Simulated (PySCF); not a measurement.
Gas-phase reaction: SnCl₄ + SnF₄ + 2 HCl = 2 SnHCl₃ + 2 F₂

Method: PySCF energies (xtb for GFN2) plus ideal-gas RRHO corrections (1 bar). † marks an energy on the PBE0/def2-TZVP geometry and frequencies; other levels use their own. CCSD(T) freezes the core. All species are closed-shell singlets. Sn: scalar-relativistic def2 core potential, no spin-orbit coupling. SnHCl₃: computed as isolated molecules; such fragments, hydroxides, amides, oligomers or adducts are transient or little studied in the gas. CCSD(T) isn't extrapolated to the basis-set limit; its ΔH°(298 K) is 1014.5 kJ in def2-SVP and 1057.2 kJ in def2-TZVPP. The harmonic model lacks anharmonicity and excited electronic states, which grow with temperature; levels with a mode under 35 cm⁻¹ are left out. Soft modes under 120 cm⁻¹ make the harmonic entropy rough for SnCl₄, SnHCl₃.

ΔH° and ΔS° at 298 K: BLYP/def2-TZVP† 1009 kJ, 29 J/K; CCSD(T)/def2-TZVPP† 1057 kJ, 29 J/K; GFN2-xTB 712 kJ, 1 J/K.

### Question
With the heat capacities included, give log10 K (1 bar) at 500, 1200, 1600, 1800, 2500 K from BLYP/def2-TZVP†, CCSD(T)/def2-TZVPP†, GFN2-xTB.

### Answer
```csv
T (K),BLYP/def2-TZVP†,CCSD(T)/def2-TZVPP†,GFN2-xTB
500,-103.9,-109.0,-74.4
1200,-42.6,-44.7,-31.0
1600,-31.6,-33.2,-23.3
1800,-27.9,-29.4,-20.7
2500,-19.7,-20.8,-14.9
```
